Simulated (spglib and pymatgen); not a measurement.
The cell below is in an arbitrary setting: basis, origin, orientation and order of atoms are not standard.

```
CELL_PARAMETERS angstrom
      1.99809     1.17826     3.43407
     -6.01229    -6.09617     5.58985
      0.69336    -4.28971    -3.93251
ATOMIC_POSITIONS crystal
  Ce 0.89913 0.95722 0.09117
  Ce 0.89913 0.45722 0.59117
  Co 0.39913 0.70722 0.59117
  Co 0.39913 0.20722 0.09117
  Ge 0.89913 0.58689 0.09117
  Ge 0.89913 0.32755 0.09117
  Ge 0.89913 0.82755 0.59117
  Ge 0.89913 0.08689 0.59117
  Ru 0.39913 0.70722 0.09117
  Ru 0.39913 0.20722 0.59117
```

Problem. Find the space group, the conventional cell and the occupied Wyckoff positions.

Solution. Tetragonal, point group -42m, Pearson symbol tI10; the primitive cell holds 5 atoms. Sites, in one of the equivalent choices of origin:

Space group I-4m2 (No. 119); a = b = 4.1441 Å, c = 10.2253 Å, α = β = γ = 90.00°

| atom | site | symmetry | x | y | z |
|---|---|---|---|---|---|
| Ce | 2a | -4m2 | 0.0000 | 0.0000 | 0.0000 |
| Co | 2c | -4m2 | 0.0000 | 0.5000 | 0.2500 |
| Ge | 4e | 2mm. | 0.0000 | 0.0000 | 0.3703 |
| Ru | 2d | -4m2 | 0.5000 | 0.0000 | 0.2500 |

Coordinates from mp-1226751 of the Materials Project (computed, not measured). Worked out with spglib and pymatgen to 0.01 Å.
